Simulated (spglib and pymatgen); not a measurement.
Space group Pnnm (No. 58); a = 4.892 Å, b = 5.989 Å, c = 3.650 Å, α = β = γ = 90.00°

```csv
atom,site,symmetry,x,y,z
Ni,2a,..2/m,0.0000,0.0000,0.0000
Se,4g,..m,0.2061,0.3769,0.0000
```

Task: List all atoms of the conventional cell.

Result: 6 atoms, in fractional coordinates:

```
atom       x       y       z
----  ------  ------  ------
Ni    0.0000  0.0000  0.0000
Ni    0.5000  0.5000  0.5000
Se    0.2061  0.3769  0.0000
Se    0.2939  0.8769  0.5000
Se    0.7061  0.1231  0.5000
Se    0.7939  0.6231  0.0000
```

Structure: Materials Project mp-1071078, relaxed with DFT. Worked out with spglib and pymatgen to 0.01 Å.
